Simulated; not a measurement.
Input for the program: R-B3LYP/def2-TZVPP on C3H7B (SMILES C=CBC).

Input for the program:
```yaml
crystal:
  periodic: [false, false, false]
  atoms:
    - {symbol: C, position_ang: [-2.11615717, 0.12684705, 0.21475279]}
    - {symbol: C, position_ang: [-0.84034971, 0.53138358, 0.25679701]}
    - {symbol: B, position_ang: [0.33127014, -0.47246218, 0.25078941]}
    - {symbol: C, position_ang: [1.83554395, -0.05917317, 0.29879910]}
    - {symbol: H, position_ang: [-2.36262967, -0.92894462, 0.17492896]}
    - {symbol: H, position_ang: [-2.95467776, 0.81617466, 0.21813071]}
    - {symbol: H, position_ang: [-0.65326928, 1.60359028, 0.29573913]}
    - {symbol: H, position_ang: [0.05211862, -1.63768351, 0.20662966]}
    - {symbol: H, position_ang: [2.36408727, -0.46998818, -0.57010130]}
    - {symbol: H, position_ang: [2.32373946, -0.52560394, 1.16323090]}
    - {symbol: H, position_ang: [2.02032417, 1.01586002, 0.33764673]}
basis:
  gaussian:
    orbitals: def2-TZVPP
hamiltonian:
  xc: {name: B3LYP}
scf: {lower_state_search: off}
```

Program output:

```
WARN dft: RAYON_NUM_THREADS=1 ignored (pool sized by the plan → 1); use --threads N
Functional definition: B3LYP
these checks for a lower state are left out or cut short: stability, starts, cluster_reference, orbital_swaps, neighbouring_geometries, increment
integrals: 0.10 GiB planned
1122 factors; their error is unknown
mean field: 1.07 GiB planned
mean field evaluation 1: about -3891.7022 eV, gradient 6.8e1 eV
mean field evaluation 2: about -3887.1007 eV, gradient 7.7e1 eV
mean field evaluation 4: about -3902.6226 eV, gradient 7.0e0 eV
mean field evaluation 8: about -3902.7397 eV, gradient 5.1e-2 eV
mean field evaluation 16: about -3902.7251 eV, gradient 2.9e-5 eV
mean field -3902.72514261 eV, -143.4225036290 hartree, gradient 2.8e-6 eV, S^2 0.000000; 0 other end points of the search recorded, 0 dependent functions left out
reference -3902.72541937 eV, -143.4225137994 hartree; 15, 15 occupied and 207, 207 virtual orbitals, 1122 factors
Total energy: -3902.72541937 eV, -143.4225137994 hartree
Checks for a lower state left out: stability, starts, cluster_reference, orbital_swaps, neighbouring_geometries, increment
```

Self-consistency was reached.

Cost: about 4 core-seconds (a rough figure).
